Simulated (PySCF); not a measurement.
Gas-phase reaction: 6 CO + 3 H₂O ⇌ 4 CO₂ + CH₃OCH₃

Computed with PySCF (xtb for GFN2) and rigid-rotor harmonic-oscillator thermochemistry at 1 bar. 'Table' is the NASA 1993 thermochemical table (part measured, part estimated). † marks an energy on the PBE0/def2-TZVP geometry and frequencies; other levels use their own. CCSD(T) freezes the core. 6-31G* has spherical d functions here. All species are closed-shell singlets. B3LYP is the form with VWN-RPA correlation. CCSD(T) isn't extrapolated to the basis-set limit.

```
level              ΔH°(298 K), kJ
-----------------  --------------
table                      -369.5
B3LYP/6-31G*               -652.9
BLYP/def2-TZVP†            -498.2
CCSD(T)/def2-SVP†      (withheld)
GFN2-xTB                  -1724.5
HF/6-31G*                  -322.1
M06-2X/def2-TZVP†      (withheld)
PBE/def2-SVP               -787.5
PBE/def2-TZVP†         (withheld)
PBE0/def2-QZVP†        (withheld)
PBE0/def2-SVP†             -718.5
r2SCAN/def2-TZVP†          -630.5
```

Some entries are withheld; supply them.


- CCSD(T)/def2-SVP†, ΔH°(298 K), kJ: -413.0
- M06-2X/def2-TZVP†, ΔH°(298 K), kJ: -437.0
- PBE/def2-TZVP†, ΔH°(298 K), kJ: -650.1
- PBE0/def2-QZVP†, ΔH°(298 K), kJ: -572.3
